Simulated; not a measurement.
# Selenium (P3_121, 3 atoms a cell): a many-body input that goes wrong, and its mend

Aim: the lowest exciton of Selenium (P3_121, 3 atoms a cell). The first input has a fault.

Calculated with an electronic-structure code; Bethe-Salpeter equation with static RPA screening on PBE, plane waves, PAW; PAW set soft_1.

**1. Set-up**

It takes space group P3_121 (No. 152, trigonal). The conventional cell has a = 4.366 Å, b = 4.366 Å, c = 4.954 Å, α = 90.00°, β = 90.00°, γ = 120.00°. Se has 2 Se at 2.37 Å nearest.

The cell and positions come from the Crystallography Open Database and are kept as given unless a step says otherwise.

**2. First try**

input.yaml reads:

```yaml
crystal:
  lattice:
    - [4.3662, 0.0, 0.0]
    - [-2.1831, 3.781240118, 0.0]
    - [0.0, 0.0, 4.9536]
  atoms:
    - { symbol: Se, position: [0.2254, 0.0, 0.3333333333] }
    - { symbol: Se, position: [0.0, 0.2254, 0.6666666667] }
    - { symbol: Se, position: [0.7746, 0.7746, 0.0] }
kpoints:
  mp_grid: { grid: [6, 6, 4] }
hamiltonian:
  xc: pbe
  pseudopotentials: { kind: paw, paw: { folder: soft_1 } }
scf:
  occupations: { method: fixed }
gw:
  n_empty_bands: 86
  ecut_chi: 60
  qp_bands: [v2, c2]
  qp_kpoints: []
  bse: { transition_bands: [v2, c2], scissors: -2.2 }
```

Command:

```bash
$ dft run input.yaml --threads 3 --pin off --max-ram 92160MiB --backend cuda --events-out ev --progress --plain --runs-dir out --devices 1 --max-vram 13GiB
```

Numbers of over 12 decimals in the logs are rounded to 6 here.

The log of the run:

```text
GPUs: using 1 of 1 available (devices: 1).
Engine: dft, x86_64-unknown-linux-gnu
Pseudopotentials: kind: paw
Pseudopotential: Se, paw, valence charge 16, recommended cutoff 420 eV (normal), soft_1/Se.paw
Functional definition: PBE
  parameter kappa = 0.804
  parameter beta = 0.066725
  exchange = pbe_x(kappa = kappa, mu = beta*pi^2/3)
  correlation = pbe_c(beta = beta)
device memory: the entry about to start is reckoned to put 0.9 GiB on a device that reports 39.3 GiB free (of which the cap on the GPU budget leaves the run 13.0 GiB)
GPU FFT provider: cuFFT
GPU libraries: cuBLAS 13.8.2, cuFFT 12.4.0, cuSOLVER 12.3.4
Crystal: 3 atoms, lattice volume = 81.782 Å³
Basis set: ecut = 420 eV, 1583 PW (Γ)
Bands: 29, of which v1, the nominal top of the filled ones, is band 24 counted from 1 (23 counted from 0)
Symmetry: 6 space group operations
Space group: P3121 (ITA 152), of the structure as read, at distance tolerance 4.3e-5 Å
k-points: 24 of 144 (time reversal used)
Non-local potential: Se, projectors of the file, l = 0: 2, l = 1: 2, l = 2: 3, l = 3: 1
PAW form: soft (Blöchl's): semilocal exchange-correlation on the pseudo side does not see the compensation charge
PAW one-centre angular grid: Se, 590 points (default); XC on 64 Gauss nodes
Initial density: superposition of atomic densities (chi_scale 0.1, normalization cell)
Initial wavefunctions: pseudopotential atomic-orbital guess
GPU buffer pool allocated for 32400 grid points (all kernels)
GPU transforms: local potential and band sums: pruned to the plane-wave sphere, on 30×30×36
Functional: x = pbe(κ = 0.804, μ = 0.219515), c = pbe(β = 0.066725)
SCF iter   1: F=—  HF=-16407.299670 eV  |F-HF|=—  |Δ(HF+E_count)|=         —  Δρ=2.78e-2  dr2=3.89e-1  ethr=3.10e-3  ⟨swp⟩=4.7  Hψ=2552  notcnv=0  defer=56
preconditioner: auto → Resta (q_TF=auto, 2.496 Å⁻¹)  ε∞=3.8  [insulator: Δε(μ)=1.127 eV  Ē_g=10.457 eV  n_scr=20 (ndim 8)  ℏωp=17.4 eV  f_vac=0.063  ε∞_Penn≈3.8]
SCF iter   2: F=—  HF=-16407.242376 eV  |F-HF|=—  |Δ(HF+E_count)|=   5.73e-2  Δρ=1.54e-2  dr2=1.23e-1  ethr=8.11e-4  ⟨swp⟩=2.0  Hψ=939  notcnv=0  defer=67
SCF iter   3: F=—  HF=-16407.226581 eV  |F-HF|=—  |Δ(HF+E_count)|=   1.58e-2  Δρ=1.57e-3  dr2=1.72e-3  ethr=2.56e-4  ⟨swp⟩=2.4  Hψ=878  notcnv=0  defer=69
SCF iter   4: F=—  HF=-16407.227419 eV  |F-HF|=—  |Δ(HF+E_count)|=   8.38e-4  Δρ=6.17e-4  dr2=2.29e-4  ethr=3.58e-6  ⟨swp⟩=2.0  Hψ=1297  notcnv=0  defer=71
SCF iter   5: F=—  HF=-16407.227546 eV  |F-HF|=—  |Δ(HF+E_count)|=   1.27e-4  Δρ=2.01e-4  dr2=3.77e-5  ethr=4.77e-7  ⟨swp⟩=2.0  Hψ=1297  notcnv=0  defer=71
SCF iter   6: F=—  HF=-16407.227618 eV  |F-HF|=—  |Δ(HF+E_count)|=   7.28e-5  Δρ=5.28e-5  dr2=2.41e-6  ethr=7.86e-8  ⟨swp⟩=2.0  Hψ=888  notcnv=0  defer=46
SCF iter   7: F=-16407.227624 eV  HF=-16407.227624 eV  |F-HF|=1.06e-7  |Δ(HF+E_count)|=   5.52e-6  Δρ=1.06e-5  dr2=6.76e-8  ethr=2.08e-10  ⟨swp⟩=7.1  Hψ=3165  notcnv=0
SCF 1 converged in 7 iterations: F = -16407.227624 eV  dr2 = 6.76e-8
[...]
device memory: the entry about to start is reckoned to put 1.0 GiB (of the 1.1 GiB reckoned in all, the device holds 0.1 GiB already) on a device that reports 47.2 GiB free (of which the cap on the GPU budget leaves the run 12.9 GiB)
NSCF: frozen V_eff on 24 k-points, pencils in batches of 32, up to order 116
[...]
WARN: gw: not made: G₀W₀ refused: gw.bse.scissors = -2.2 eV closes the least direct gap, 1.251288 eV on the levels of the self-consistent loop at fractional k = (0.333333, 0.333333, -0.500000) (k-index 23, counted from 0). Give a shift above -1.250712 eV, or none. The gap that is left must also exceed the exciton binding energy, and this is tested only in the Bethe–Salpeter solve. The run goes on to what it still can, and will not end as completed
SCF converged after 7 iterations
Free energy (F): -16407.227624 eV
Harris-Foulkes:  -16407.227624 eV  (|F-HF|=1.06e-7)
Internal energy: -16407.227624 eV  (E = F + TS)
E sigma→0 (E₀):  -16407.227624 eV
Fermi energy:    6.527454 eV
--- Per-component energies (eV) ---
  E_band       = -1244.097099
  E_kinetic    = 329.277930
  E_local      = -8421.310229  (includes V_loc(G=0)·N_el)
  E_nonlocal   = -1060.724501
  E_hartree    = 4372.041885
  E_xc         = -253.943232
  E_vxc        = -269.212467  (∫ρ·V_xc dr)
  E_paw        = -6390.993711  (= ΣΔE_a)
  E_vpaw       = -566.212201  (= ΣTr[D̂ρ^β])
  E_aug_tail   = -0.001113  (compensation charges beyond the density's cutoff)
  E_ewald      = -4981.574654
  E_smearing   = -0.000000  (= −TS)
  E_closure    = 0.000000  (closes the sum)
  Σ components = -16407.227624   (vs F -16407.227624, Δ=0.00e0)
--- Band table (eV; the first three rows and the last of 24) ---
  k-point 0: bands = [... 20 lower, 2.7575, 4.4707, 4.4707, 6.1043, 8.4024, 8.4024, 8.6787, 12.6864, ... 1 higher]
  k-point 1: bands = [... 20 lower, 3.0174, 4.5681, 4.9450, 5.6795, 7.9720, 8.0427, 8.2135, 13.2633, ... 1 higher]
  k-point 2: bands = [... 20 lower, 3.1291, 4.9683, 4.9683, 5.3905, 7.7285, 7.7285, 7.7960, 12.7991, ... 1 higher]
  k-point 23: bands = [... 20 lower, 1.5638, 5.5293, 6.2984, 6.2984, 7.5497, 9.2295, 9.2295, 13.1808, ... 1 higher]
```

It took 5 s on 1 × NVIDIA H100 80GB HBM3 (shared by 6 runs) with 3 threads of AMD EPYC 7R13 (Zen 3), shared host; peak memory 0.92 GiB.

The column dr2 measures how far the density is from self-consistency, as an energy; F and HF (Harris–Foulkes) agree once it is small.

**Diagnosis.**

The self-consistent loop converged; the step after it was not made. The program's words: G₀W₀ refused: gw.bse.scissors = -2.2 eV closes the least direct gap, 1.251288 eV on the levels of the self-consistent loop at fractional k = (0.333333, 0.333333, -0.500000) (k-index 23, counted from 0). Give a shift above -1.250712 eV, or none. The gap that is left must also exceed the exciton binding energy, and this is tested only in the Bethe–Salpeter solve

The fault: negative scissors that close the gap. A shift more negative than minus the least direct gap leaves transitions of zero or negative energy.

**3. A better input**

Optical absorption needs the electron-hole interaction, solved here in a basis of vertical transitions on the mesh. The screening is rebuilt for this mesh, statically, with 132 empty bands and 150 eV, which need not match the G0W0 run that gave the shift.

input.yaml, the sections that differ from step 2:

```yaml
gw:
  n_empty_bands: 132
  ecut_chi: 150
  qp_bands: [v1, c1]
  qp_kpoints: []
  bse:
    transition_bands: [v6, c4]
    qp_source: scissors
    spin: both
    broadening: 0.15
    e_max: 8
    de: 0.05
    n_excitons: 12
    scissors: 0.721
# crystal, kpoints, hamiltonian, scf: as in step 2
```

The log of the run:

```text
GPUs: using 1 of 1 available (devices: 1).
[...]
GPU FFT provider: cuFFT
GPU libraries: cuBLAS 13.8.2, cuFFT 12.4.0, cuSOLVER 12.3.4
Crystal: 3 atoms, lattice volume = 81.782 Å³
Basis set: ecut = 420 eV, 1583 PW (Γ)
Bands: 29, of which v1, the nominal top of the filled ones, is band 24 counted from 1 (23 counted from 0)
Symmetry: 6 space group operations
[...]
k-points: 24 of 144 (time reversal used)
[...]
GPU buffer pool allocated for 32400 grid points (all kernels)
[...]
SCF iter   1: F=—  HF=-16407.299670 eV  |F-HF|=—  |Δ(HF+E_count)|=         —  Δρ=2.78e-2  dr2=3.89e-1  ethr=3.10e-3  ⟨swp⟩=4.7  Hψ=2552  notcnv=0  defer=56
[...]
SCF iter   7: F=-16407.227624 eV  HF=-16407.227624 eV  |F-HF|=1.06e-7  |Δ(HF+E_count)|=   5.52e-6  Δρ=1.06e-5  dr2=6.76e-8  ethr=2.08e-10  ⟨swp⟩=7.1  Hψ=3165  notcnv=0
SCF 1 converged in 7 iterations: F = -16407.227624 eV  dr2 = 6.76e-8
[...]
no quasiparticle row is asked (gw.qp_kpoints: []): no self-energy is formed
--- BSE, the full Hamiltonian: transition bands 19..28 (1-based), QP source scissors Δ = 0.7210 eV, η = 0.1500 eV ---
  direct gap over the transition bands E_g = 1.9723 eV
  independent-particle ε₂ (isotropic): the first peak in photon energy that reaches 0.5 of the largest value on the photon grid stands at 3.3500 eV
  singlet: D = 3456 transitions (at most N_k N_v N_c = 144·6·4), matrices of 31.85 MB by symmetry, their asymmetry as assembled 5.09e-14
    solver: dense (3456 poles)
    ε₂ (isotropic): the first peak in photon energy that reaches 0.5 of the largest value on the photon grid stands at 3.1000 eV
    lowest excitons Ω (binding E_g − Ω): Ω1 = 1.8277 eV (0.1445 eV) Ω2 = 1.8277 eV (0.1445 eV) Ω3 = 1.8307 eV (0.1416 eV)
  triplet (exchange-off; dark — its exciton energies are the physical product): D = 3456 transitions (at most N_k N_v N_c = 144·6·4), matrices of 31.85 MB by symmetry, their asymmetry as assembled 5.10e-14
    solver: dense (3456 poles)
[...]
[key lines of the parts left out:]
SCF converged after 7 iterations
Free energy (F): -16407.227624 eV
Fermi energy:    6.527454 eV
```

Run time: 27 s. Hardware: 1 × NVIDIA H100 80GB HBM3 (shared by 6 runs) with 3 threads; peak memory 1.7 GiB; 63 s of CPU time.

Numbers from this step:

```
RPA ε∞ on this mesh (eigenvalues)                              : 9.134, 9.134, 13.69
lowest singlet exciton                                         : 1.828 eV
binding of the lowest state below the direct gap               : 0.1445 eV
first strong exciton (over a fiftieth of the strongest listed) : 1.828 eV
direct gap of the transition levels                            : 1.972 eV
transitions in the window                                      : 3456
lowest triplet exciton                                         : 1.800 eV
triplet binding                                                : 0.1721 eV
```

The binding is 0.83 times the screened Coulomb term of one mesh cell (0.17 eV), so it is not shown settled.

The lowest singlet stands at 1.828 eV, 0.145 eV under the least direct gap on its mesh.

**4. Results**

* first try: the many-body step was refused after 5 s
* better run: lowest singlet 1.83 eV (6×6×4 mesh, bands v6 to c4, scissors 0.721 eV, screening to 150 eV, broadening 0.15 eV)

What this shows: With a shift of +0.72 eV, taken from G0W0, the step runs. The lowest singlet lies at 1.828 eV, 0.145 eV below the direct gap of 1.972 eV and is bright. The many-body steps are scalar-relativistic: spin-orbit coupling is not in them.

[Paths, hosts, dates, memory and timing lines, banners, echoed tables and standing remarks are left out of the program output.]

[Logs are printed without paths, hosts, clocks, repeated set-up lines and the standing remarks that a program may print on its own settings, such as how far it seeks lower states.]

[Runs of the session that timed out or met a known fault of the program may be left out.]

[Cells called generated may have been cut or substituted from an entry of the Crystallography Open Database or the Materials Project.]

[Hosts, paths, dates, database ids (printed as entryN), source tags and the programs' standing remarks are cut or masked in the printed files.]
